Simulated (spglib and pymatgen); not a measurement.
Total pair distribution g(r) of the ideal crystal, all pairs weighted alike, broadened by a Gaussian of σ = 0.08 Å:

(r (Å), g(r)): (2.0, 0.00); (2.1, 0.04); (2.2, 0.60); (2.3, 2.08); (2.4, 2.58); (2.5, 2.19); (2.6, 2.67); (2.7, 1.77); (2.8, 0.32); (2.9, 0.01); (3.0, 0.00); (3.1, 0.00); (3.2, 0.00); (3.3, 0.00); (3.4, 0.00); (3.5, 0.00); (3.6, 0.01); (3.7, 0.19); (3.8, 1.52); (3.9, 2.96); (4.0, 1.87); (4.1, 2.35); (4.2, 2.84); (4.3, 1.13); (4.4, 0.76); (4.5, 1.26); (4.6, 1.82); (4.7, 2.05); (4.8, 1.55); (4.9, 1.29); (5.0, 1.19); (5.1, 0.78); (5.2, 0.24); (5.3, 0.10); (5.4, 0.43); (5.5, 0.58); (5.6, 0.18); (5.7, 0.07); (5.8, 0.44); (5.9, 0.94); (6.0, 1.04)

Question: Which structure gives this pair distribution?
A) GaAgSeS, I2₁2₁2₁ (No. 24), a = 5.8703 Å, b = 5.9764 Å, c = 10.9297 Å, α = β = γ = 90.00°
B) Zn2GaAgSe4, I-42m (No. 121), a = b = 5.8846 Å, c = 11.4185 Å, α = β = γ = 90.00°
C) GaAgSnSe4, I-4 (No. 82), a = b = 6.0426 Å, c = 10.8997 Å, α = β = γ = 90.00°

Answer: A, GaAgSeS, I2₁2₁2₁ (No. 24), a = 5.8703 Å, b = 5.9764 Å, c = 10.9297 Å, α = β = γ = 90.00°

Other candidates: Zn2GaAgSe4, DFT-relaxed, Materials Project mp-1206353; GaAgSnSe4, DFT-relaxed, Materials Project mp-1224876.

Structure: Materials Project mp-1224845, relaxed with DFT. By spglib and pymatgen, symprec 0.01 Å.
